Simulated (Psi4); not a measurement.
Psi4 input (wB97X-D/6-31G*):

```
memory 1500 MB

molecule {
1 1
F     1.52215281   -0.02449207    0.02666782
Si    0.00000000    0.00000000    0.00000000
F    -0.73994970    1.33066329   -0.00835788
F    -0.78220311   -1.30617122   -0.01830993
symmetry c1
no_reorient
no_com
}

set {
  basis 6-31G*
  reference rks
  scf_type pk
  dft_radial_points 99
  dft_spherical_points 590
  e_convergence 1e-8
  d_convergence 1e-7
  maxiter 150
}

e = energy('wb97x-d')
print_out(f'\nFINAL {e:.10f} DIPOLE {variable("CURRENT DIPOLE")[0]:.6f} {variable("CURRENT DIPOLE")[1]:.6f} {variable("CURRENT DIPOLE")[2]:.6f}\n')
```

Question: Predict the final energy.

Answer: -588.70018 Eh.
